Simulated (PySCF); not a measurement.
# Computed properties of Mo(NH)(S)(F)(NH2) (FH3MoN2S), SMILES [F][Mo](=[S])([NH2])=[NH], multiplicity 1

Mo(NH)(S)(F)(NH2) (FH3MoN2S), SMILES [NH]=[Mo]([NH2])([F])=[S], multiplicity 1. Geometry optimised at PBE0-D3(BJ)/def2-SVP. The multiplicity is an assumed one; no other spin state was optimised. The structure was generated by enumeration; whether it is a known compound was not checked. The def2 effective core potentials stand for the cores of Mo; spin–orbit coupling is left out. The values are those of a single conformer. All values are computed for the isolated molecule unless a solvent is named; none is compared with measurement here.

**Structure.** All 18 harmonic modes at PBE0-D3(BJ)/def2-SVP (PySCF) are real, so it is a minimum. With heavy atoms numbered as in [Mo:1](=[NH:2])(=[S:4])([F:5])[NH2:6], the shortest bond between them is Mo1–N2 at 1.711 Å and the longest Mo1–S4 at 2.117 Å.

**Vibrations.** The strongest infrared lines (harmonic, unscaled, degenerate partners summed) lie at 539 cm⁻¹ (296 km/mol, H 71 %, N 22 %), 3619 cm⁻¹ (192 km/mol, H 93 %), 762 cm⁻¹ (151 km/mol, N 52 %, H 28 %, Mo 18 %). The softest mode is at 185 cm⁻¹ and the zero-point energy is 27.6 kcal/mol.

**Electronic structure.** B3LYP/def2-TZVP (PySCF) places the frontier levels at -7.29 and -2.58 eV, a gap of 4.71 eV, and gives a dipole moment of 3.38 D and a mean polarisability of 74.8 bohr³. PBE/def2-TZVP (PySCF) at the same geometry gives -6.33 and -3.07 eV, so its gap is 1.45 eV narrower. An orbital gap is neither the optical nor the fundamental gap.

**Excitations.** TDA-ωB97X/def2-SVPD (PySCF) has S1 at 3.35 eV (370 nm, f = 0.000, dark); the most intense of the 10 singlets computed lies at 5.48 eV (f = 0.05). T1 (TDA) is at 3.01 eV, 0.34 eV under S1. TDA-PBE/def2-SVPD (PySCF) puts S1 at 3.35 eV. No vertical singlet excitation falls in the visible range (under 3.1 eV).
